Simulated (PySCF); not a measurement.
Gas-phase reaction: Ga₂H₆ + 4 Cl₂ ⇌ 2 GaCl + 6 HCl

Method: PySCF energies plus ideal-gas RRHO corrections (1 bar). † marks an energy on the PBE0/def2-TZVP geometry and frequencies; other levels use their own. MP2 freezes the core. 6-31G* has spherical d functions here. All species are closed-shell singlets. B3LYP is the form with VWN-RPA correlation. Ga: all electrons, no relativistic terms. Ga₂H₆: computed as isolated molecules; such fragments, hydroxides, amides, oligomers or adducts are transient or little studied in the gas. MP2 isn't extrapolated to the basis-set limit.

```
level               ΔH°(298 K), kJ
------------------  --------------
B3LYP/6-31G*                  -893
B3LYP/def2-TZVP†                 …
M06-2X/def2-TZVP†                …
MP2/def2-TZVPP†               -888
PBE/def2-SVP                     …
PBE0/def2-QZVP†                  …
r2SCAN/def2-TZVP†             -816
ωB97X-V/def2-TZVP†            -820
```

**Question.** Fill in the missing entries.

**Answer.** 
- B3LYP/def2-TZVP†, ΔH°(298 K), kJ: -878
- M06-2X/def2-TZVP†, ΔH°(298 K), kJ: -847
- PBE/def2-SVP, ΔH°(298 K), kJ: -841
- PBE0/def2-QZVP†, ΔH°(298 K), kJ: -835
